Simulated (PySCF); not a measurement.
Gas-phase reaction: c-Si3H6 + 2 OH ⇌ 2 H2SiO + SiH4

Energies from PySCF (xtb for GFN2), thermal terms from the rigid-rotor harmonic-oscillator model, ideal gas at 1 bar. † marks an energy on the PBE0/def2-TZVP geometry and frequencies; other levels use their own. MP2 and CCSD(T) freeze the core. Open shells (unrestricted): OH (multiplicity 2, electronic degeneracy 4); the rest are closed-shell singlets. GFN2 has no spin-polarisation term. Spin-orbit splitting is ignored; it lowers the true energy and changes the entropy of OH. B3LYP is the form with VWN-RPA correlation. c-Si3H6, H2SiO: computed as isolated molecules; such fragments, hydroxides, amides, oligomers or adducts are transient or little studied in the gas. MP2 isn't extrapolated to the basis-set limit; its ΔH°(298 K) is -509.8 kJ in def2-SVP and -564.1 kJ in def2-TZVPP. CCSD(T) isn't extrapolated to the basis-set limit; its ΔH°(298 K) is -446.6 kJ in def2-SVP and -488.9 kJ in def2-TZVPP. The harmonic model lacks anharmonicity and excited electronic states, which grow with temperature; levels with a mode under 35 cm⁻¹ are left out. Warning, large T1 diagnostic: H2SiO (CCSD(T)/def2-TZVPP†).

```tsv
level	ΔE electronic, kJ	ΔH°(298 K), kJ	ΔS°(298 K), J/K	ΔG°(1200 K), kJ
B3LYP/def2-TZVP†	-512	-513	-1	-491
CCSD(T)/def2-TZVPP†	-488	-489	-1	-467
GFN2-xTB	-1324	-1317	-10	-1283
MP2/def2-TZVPP†	-564	-564	-1	-542
PBE0/def2-TZVP	-434	-434	-1	-412
r2SCAN/def2-TZVP†	-462	-462	-1	-440
ωB97X-V/def2-TZVP†	-476	-477	-1	-455
```
ΔH° is lowest at GFN2-xTB and highest at PBE0/def2-TZVP. No reference value is set beside these.
